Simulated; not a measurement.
## What each level gives and costs: LaMg₁₄Ni (P1, 16 atoms in the cell)

Cell: a = 10.2643 Å, b = 6.6613 Å, c = 6.6613 Å, α = 54.18°, β = 90.00°, γ = 90.00°.

Program: an electronic-structure code, default PAW files made with PBE; each row names its functional.

Base settings: kpoints.mp_grid.grid = 2 3 3; hamiltonian.xc = lda; hamiltonian.pseudopotentials = {kind: paw} (the program's default PAW files); scf.occupations.method = methfessel_paxton; scf.occupations.width = 0.136 eV.

Differences are taken from r2SCAN, a reference of convenience: it is no measurement, and no ranking of the functionals follows.

Core times come from one kind of shared machine and are given to one figure; runs under 30 s give none.

The starting cell comes from a database of computed structures (which also holds hypothetical and non-ambient phases and stackings), without a prior relaxation at this level. Its atoms were displaced at random from the sites of space group no. 38. Spin polarisation is off. The program's pressure includes its estimate of the finite-basis (Pulay) stress. Without a gap this mesh is coarse (it stands for a supercell whose shortest vector is 18 Å).

| level | pressure less reference (GPa) | largest difference in the force on any atom (eV/Å) | core time / reference (rough) |
|---|---|---|---|
| LDA (PW92) | -1.97 | 0.198 | – |
| PBEsol | -0.45 | 0.090 | – |
| BLYP | 1.63 | 0.121 | 0.4 |
| r2SCAN | 0.00 | 0.000 | 1 |

Cheapest choice that gives the pressure within 0.5 GPa of r2SCAN: PBEsol, off by 0.45 GPa; it ran in under 30 s, against roughly 90 s for the reference.

Left out of this page: 2 runs of the series held back from this collection.

Keys are those of the program.
